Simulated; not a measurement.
# Relaxing random alloy of the polar orthorhombic (Pca2_1) HfO2 with Si on Hf sites line, x = 0.0312 (96 atoms)

How does random alloy of the polar orthorhombic (Pca2_1) HfO2 with Si on Hf sites line, x = 0.0312 (96 atoms) relax, and what do bonds, charges and levels look like afterwards?

Method: Kohn-Sham DFT, PBE, PAW (set soft_2), plane waves.

### 1. Set-up

The cell holds 96 atoms: 31 Hf, 64 O and 1 Si. Its edges and angles: a = 10.517 Å, b = 10.078 Å, c = 10.138 Å, α = 90.0°, β = 90.0°, γ = 90.0°. It derives from HfO2 (polar orthorhombic (Pca2_1) HfO2 with Si on Hf sites) and SiO2, repeated 2×2×2. Polar orthorhombic (Pca2_1) HfO2 with Si on Hf sites: 96 atoms, 1 of 32 Hf sites given to Si at random, cell and internal coordinates interpolated linearly between the end members (Vegard's rule); not relaxed, displaced by a Gaussian of 0.02 Å. Lattice constants are starting values near those of PBE.

What the set-up can't give: The host structure and its lattice constant were typed by rule, without a check against the phase diagram. Spin–orbit coupling is left out, which matters for the levels of the heavy elements.

### 2. Single point at the start

A single point comes first, to see the forces before anything moves.

File input.yaml:

```yaml
crystal:
  lattice:
    - [10.51713, 0.0, 0.0]
    - [0.0, 10.07808, 0.0]
    - [0.0, 0.0, 10.13795]
  atoms:
    - { symbol: Hf, position: [0.01859, 0.13129, 0.12896] }
    - { symbol: Hf, position: [0.48246, 0.36922, 0.37546] }
    - { symbol: Hf, position: [0.26882, 0.36599, 0.13063] }
    - { symbol: Hf, position: [0.23403, 0.1354, 0.37594] }
    - { symbol: O, position: [0.17939, 0.03024, 0.05524] }
    - { symbol: O, position: [0.31791, 0.46866, 0.30127] }
    - { symbol: O, position: [0.43008, 0.47016, 0.05083] }
    - { symbol: O, position: [0.07218, 0.03279, 0.30399] }
    - { symbol: O, position: [0.36521, 0.23064, 0.00426] }
    - { symbol: O, position: [0.13472, 0.26747, 0.25555] }
    - { symbol: O, position: [0.11218, 0.26721, 0.00314] }
    - { symbol: O, position: [0.38489, 0.23067, 0.25448] }
    - { symbol: Hf, position: [0.01338, 0.13297, 0.63327] }
    - { symbol: Hf, position: [0.48591, 0.36712, 0.87825] }
    - { symbol: Hf, position: [0.26408, 0.37086, 0.6301] }
    - { symbol: Hf, position: [0.23329, 0.13288, 0.88414] }
    - { symbol: O, position: [0.18023, 0.03222, 0.55359] }
    - { symbol: O, position: [0.31933, 0.46673, 0.80231] }
    - { symbol: O, position: [0.4296, 0.47016, 0.55466] }
    - { symbol: O, position: [0.07177, 0.03157, 0.80475] }
    - { symbol: O, position: [0.36207, 0.23449, 0.50551] }
    - { symbol: O, position: [0.13593, 0.26897, 0.75435] }
    - { symbol: O, position: [0.11565, 0.27102, 0.50881] }
    - { symbol: O, position: [0.38384, 0.22913, 0.7535] }
    - { symbol: Hf, position: [0.0158, 0.63424, 0.13062] }
    - { symbol: Hf, position: [0.48065, 0.86689, 0.38163] }
    - { symbol: Hf, position: [0.26594, 0.86901, 0.12956] }
    - { symbol: Hf, position: [0.23412, 0.63287, 0.38081] }
    - { symbol: O, position: [0.18038, 0.53124, 0.05168] }
    - { symbol: O, position: [0.32072, 0.96924, 0.30523] }
    - { symbol: O, position: [0.43228, 0.96937, 0.05226] }
    - { symbol: O, position: [0.06879, 0.53184, 0.30315] }
    - { symbol: O, position: [0.36285, 0.73209, 0.00328] }
    - { symbol: O, position: [0.13783, 0.76711, 0.25692] }
    - { symbol: O, position: [0.11427, 0.76918, 0.00234] }
    - { symbol: O, position: [0.38682, 0.73347, 0.25262] }
    - { symbol: Hf, position: [0.01499, 0.63256, 0.62729] }
    - { symbol: Si, position: [0.4851, 0.86918, 0.8783] }
    - { symbol: Hf, position: [0.26617, 0.8649, 0.62992] }
    - { symbol: Hf, position: [0.23143, 0.63473, 0.88081] }
    - { symbol: O, position: [0.17995, 0.52946, 0.55551] }
    - { symbol: O, position: [0.32374, 0.96531, 0.80544] }
    - { symbol: O, position: [0.4331, 0.96967, 0.55063] }
    - { symbol: O, position: [0.07164, 0.53064, 0.80181] }
    - { symbol: O, position: [0.36116, 0.73309, 0.50606] }
    - { symbol: O, position: [0.13531, 0.76903, 0.75224] }
    - { symbol: O, position: [0.11502, 0.76809, 0.50413] }
    - { symbol: O, position: [0.38631, 0.73372, 0.75598] }
    - { symbol: Hf, position: [0.51651, 0.13277, 0.13015] }
    - { symbol: Hf, position: [0.98568, 0.36796, 0.38135] }
    - { symbol: Hf, position: [0.76491, 0.36267, 0.13205] }
    - { symbol: Hf, position: [0.73866, 0.13338, 0.3798] }
    - { symbol: O, position: [0.67974, 0.03076, 0.05303] }
    - { symbol: O, position: [0.81787, 0.46797, 0.30103] }
    - { symbol: O, position: [0.93047, 0.46841, 0.05398] }
    - { symbol: O, position: [0.56967, 0.03296, 0.30342] }
    - { symbol: O, position: [0.86767, 0.22824, 0.00322] }
    - { symbol: O, position: [0.63821, 0.27302, 0.25401] }
    - { symbol: O, position: [0.61358, 0.26755, 0.00713] }
    - { symbol: O, position: [0.88595, 0.23335, 0.25387] }
    - { symbol: Hf, position: [0.51308, 0.13312, 0.63099] }
    - { symbol: Hf, position: [0.98696, 0.36728, 0.87878] }
    - { symbol: Hf, position: [0.76657, 0.36798, 0.63055] }
    - { symbol: Hf, position: [0.73436, 0.1348, 0.88073] }
    - { symbol: O, position: [0.68362, 0.0332, 0.5543] }
    - { symbol: O, position: [0.81691, 0.4702, 0.80383] }
    - { symbol: O, position: [0.93154, 0.47107, 0.55221] }
    - { symbol: O, position: [0.57157, 0.02988, 0.80686] }
    - { symbol: O, position: [0.86097, 0.22851, 0.50124] }
    - { symbol: O, position: [0.63481, 0.26578, 0.75836] }
    - { symbol: O, position: [0.61288, 0.26534, 0.5067] }
    - { symbol: O, position: [0.88538, 0.22955, 0.75623] }
    - { symbol: Hf, position: [0.51669, 0.63164, 0.13278] }
    - { symbol: Hf, position: [0.98475, 0.87071, 0.38099] }
    - { symbol: Hf, position: [0.76846, 0.86772, 0.12759] }
    - { symbol: Hf, position: [0.73916, 0.63142, 0.37961] }
    - { symbol: O, position: [0.67867, 0.5306, 0.05348] }
    - { symbol: O, position: [0.82038, 0.97031, 0.30654] }
    [... 12 atom lines left out ...]
    - { symbol: O, position: [0.93159, 0.97206, 0.5545] }
    - { symbol: O, position: [0.57168, 0.52926, 0.80129] }
    - { symbol: O, position: [0.86076, 0.73445, 0.504] }
    - { symbol: O, position: [0.63916, 0.76645, 0.75364] }
    - { symbol: O, position: [0.61368, 0.76983, 0.50462] }
    - { symbol: O, position: [0.8869, 0.73203, 0.75485] }
kpoints:
  mp_grid: { grid: [2, 2, 2] }
hamiltonian:
  xc: pbe
scf:
  occupations: { method: fermi_dirac, width: 0.025 }
output:
  forces: true
```

Started as:

```bash
> dft run input.yaml --threads 6 --pin off --max-ram 102400MiB --backend cuda --events-out ev --progress --plain --runs-dir out
```

Numbers of over 12 decimals in the logs are rounded to 6 here.

Log:

```text
Engine: dft, x86_64-unknown-linux-gnu
Pseudopotentials: kind: paw
Pseudopotential: Hf, paw, valence charge 26, recommended cutoff 420 eV (normal), Hf.paw
Pseudopotential: O, paw, valence charge 6, recommended cutoff 420 eV (normal), O.paw
Pseudopotential: Si, paw, valence charge 4, recommended cutoff 420 eV (normal), Si.paw
[... 5 lines on functional and potentials left out ...]
concurrent solve slots: 4 of 6 are kept, ahead of what memory takes: no pass of the eigensolver takes more rounds on 4
device memory: the entry about to start is reckoned to put 18.3 GiB on a device that reports 78.0 GiB free
GPU FFT provider: cuFFT
GPU libraries: cuBLAS 13.8.2, cuFFT 12.4.0, cuSOLVER 12.3.4
Crystal: 96 atoms, lattice volume = 1074.546 Å³
Basis set: ecut = 420 eV, 20999 PW (Γ), exchange–correlation on 144×144×144 points (8 copies of the dense FFT grid, shifted against one another)
Bands: 693, of which v1, the nominal top of the filled ones, is band 597 counted from 1 (596 counted from 0)
Symmetry: 1 space group operations
Space group: P1 (ITA 1), of the structure as read, at distance tolerance 1.0e-4 Å
k-points: 8
[... 7 lines on functional and potentials left out ...]
Initial density: superposition of atomic densities (neutral atoms: chi_scale 0, normalization atom), corrected by the library's trained network
Initial wavefunctions: pseudopotential atomic-orbital guess
GPU buffer pool allocated for 373248 grid points (all kernels)
GPU transforms: local potential and band sums: pruned to the plane-wave sphere, on 72×72×72
Functional: x = pbe(κ = 0.804, μ = 0.219515), c = pbe(β = 0.066725)
SCF iter   1: F=—  HF=-524477.793219 eV  |F-HF|=—  |Δ(HF+E_count)|=         —  Δρ=4.48e-3  dr2=3.61e-1  ethr=1.77e-3  ⟨swp⟩=5.0  Hψ=16397  notcnv=0  defer=591
preconditioner: auto → Resta (q_TF=auto, 2.777 Å⁻¹)  ε∞=5.7  [insulator: Δε(μ)=2.903 eV  Ē_g=17.504 eV  σ=0.025 eV  W_gap=1.00  n_scr=400 (ndim 8)  ℏωp=38.1 eV  f_vac=0.043  D(μ)=0.00/eV (n_scr^D=0)  ε∞_Penn≈5.7]
SCF iter   2: F=—  HF=-524477.741765 eV  |F-HF|=—  |Δ(HF+E_count)|=   5.15e-2  Δρ=2.23e-3  dr2=7.64e-2  ethr=3.03e-5  ⟨swp⟩=2.0  Hψ=8919  notcnv=0  defer=720
SCF iter   3: F=—  HF=-524477.738217 eV  |F-HF|=—  |Δ(HF+E_count)|=   3.55e-3  Δρ=9.44e-4  dr2=1.72e-2  ethr=6.40e-6  ⟨swp⟩=2.0  Hψ=6916  notcnv=0  defer=712
automatic band count: iteration 3 solves 692 bands in place of 693: the levels show a gap, and the empty bands left out lie too high to hold charge; the band table lists the bands solved (type scf.n_extra_bands for more)
SCF iter   4: F=—  HF=-524477.740645 eV  |F-HF|=—  |Δ(HF+E_count)|=   2.43e-3  Δρ=3.03e-4  dr2=1.10e-3  ethr=1.44e-6  ⟨swp⟩=2.0  Hψ=8574  notcnv=0  defer=712
SCF iter   5: F=—  HF=-524477.728841 eV  |F-HF|=—  |Δ(HF+E_count)|=   1.18e-2  Δρ=2.09e-4  dr2=3.99e-4  ethr=9.25e-8  ⟨swp⟩=2.0  Hψ=11111  notcnv=0  defer=712
SCF iter   6: F=—  HF=-524477.728609 eV  |F-HF|=—  |Δ(HF+E_count)|=   2.32e-4  Δρ=4.87e-5  dr2=2.16e-5  ethr=3.35e-8  ⟨swp⟩=2.0  Hψ=9568  notcnv=0  defer=712
SCF iter   7: F=—  HF=-524477.737287 eV  |F-HF|=—  |Δ(HF+E_count)|=   8.68e-3  Δρ=2.42e-5  dr2=5.22e-6  ethr=1.81e-9  ⟨swp⟩=2.0  Hψ=9552  notcnv=0  defer=712
SCF iter   8: F=—  HF=-524477.737287 eV  |F-HF|=—  |Δ(HF+E_count)|=   1.46e-7  Δρ=9.01e-6  dr2=7.96e-7  ethr=4.37e-10  ⟨swp⟩=2.0  Hψ=9568  notcnv=0  defer=712
SCF iter   9: F=—  HF=-524477.737287 eV  |F-HF|=—  |Δ(HF+E_count)|=   3.18e-7  Δρ=3.46e-6  dr2=1.35e-7  ethr=6.67e-11  ⟨swp⟩=2.0  Hψ=8602  notcnv=0  defer=712
SCF iter  10: F=-524477.737287 eV  HF=-524477.737287 eV  |F-HF|=2.00e-8  |Δ(HF+E_count)|=   4.90e-8  Δρ=2.27e-6  dr2=4.53e-8  ethr=8.38e-12  ⟨swp⟩=4.4  Hψ=18381  notcnv=0
SCF 1 converged in 10 iterations: F = -524477.737287 eV  dr2 = 4.53e-8
  greatest PAW one-centre occupation: 0.999 electrons in one spin orbital (limit 2), on the Hf atom at site 72 (counted from 0), in its partial waves of l = 0
SCF converged after 10 iterations
Free energy (F): -524477.737287 eV
Harris-Foulkes:  -524477.737287 eV  (|F-HF|=2.00e-8)
Internal energy: -524477.737287 eV  (E = F + TS)
E sigma→0 (E₀):  -524477.737287 eV
Fermi energy:    15.927022 eV
--- Per-component energies (eV) ---
  E_band       = 638.428236
  E_kinetic    = 24340.805710
  E_local      = -187890.344769  (includes V_loc(G=0)·N_el)
  E_nonlocal   = -35436.575244
  E_hartree    = 86042.113775
  E_xc         = -14088.255012
  E_vxc        = -14339.920795  (∫ρ·V_xc dr)
  E_paw        = -225377.611304  (= ΣΔE_a)
  E_vpaw       = 41880.099200  (= ΣTr[D̂ρ^β])
  E_aug_tail   = 0.158577  (compensation charges beyond the density's cutoff)
  E_ewald      = -172068.029020
  E_smearing   = -0.000000  (= −TS)
  E_closure    = -0.000000  (closes the sum)
  Σ components = -524477.737287   (vs F -524477.737287, Δ=0.00e0)
--- Forces (eV/Å), atoms counted from 1 ---
  atom   1  Hf    -0.91054951     0.52645056     0.00318090
  atom   2  Hf     0.46086682    -0.87682496     1.43726170
  atom   3  Hf    -0.37200743     0.50641856    -0.86786180
  atom   4  Hf     0.41045480    -0.19207644     1.45925196
  atom   5  O     -0.04971931     0.37819286     0.06010844
  atom   6  O      0.06470777    -0.00200042     0.19742080
  atom   7  O     -0.17633446    -0.44107444     0.33465741
  atom   8  O     -0.36332941    -0.20223632    -0.14482830
  atom   9  O     -0.18255714     0.18392693     0.29400973
  atom  10  O      0.07030396     0.32416174    -0.37442115
  atom  11  O      0.59751363    -0.18298321     0.47445702
  atom  12  O     -0.06720366     0.20056767    -0.12828506
  atom  13  Hf     0.91667936     0.15973226    -0.65598650
  atom  14  Hf    -0.38373190     0.03237727    -0.19916683
[...]
atom  95  O     -0.29274891    -0.24979224     0.18882980
  atom  96  O      0.12973262    -0.00056820    -0.04771122
  max |Σ_I F_I| component: 8.35e-5 eV/Å
```

It took 4.5 s on 1 × NVIDIA H100 80GB HBM3 with 6 threads of AMD EPYC 7R13 (Zen 3), shared host; peak memory 1.4 GiB.

In the SCF lines HF is the Harris–Foulkes energy and dr2 the Hartree energy of the density residual, in eV; the loop may stop once dr2 is under the threshold and the program's other checks hold. Hψ counts applications of the Hamiltonian.

That memory is the host's; the program planned up to 18.3 GiB on the GPU.

Numbers from this run:

| Quantity | Value |
| --- | --- |
| free energy | -524477.7373 eV |
| free energy per atom | -5463.3098 eV/atom |
| SCF cycles | 10 |
| r.m.s. force component | 0.567 eV/Å |
| longest force | 3.139 eV/Å |
| Fermi energy | 15.93 eV |

The r.m.s. force component of 0.57 eV/Å sets the starting point.

Neighbours are counted within 2.82 Å (O-Hf), 2.16 Å (O-Si).

Length of the force by element and coordination:

| element | coordination | atoms | mean length of the force (eV/Å) | spread | least | most |
| --- | --- | --- | --- | --- | --- | --- |
| Hf | all | 31 | 1.03 | 0.422 | 0.291 | 1.75 |
| O | all | 64 | 0.695 | 0.549 | 0.138 | 3.14 |
| O | 3 | 34 | 0.712 | 0.567 | 0.170 | 3.14 |
| O | 4 | 30 | 0.675 | 0.528 | 0.138 | 2.66 |
| Si | all | 1 | 1.98 | 0 | 1.98 | 1.98 |

(Part 1 of 4 ends here.)

[Logs are printed without paths, hosts, clocks, repeated set-up lines and the standing remarks that a program may print on its own settings, such as how far it seeks lower states.]

[Hosts, paths, dates, database ids (printed as entryN), source tags and the programs' standing remarks are cut or masked in the printed files.]
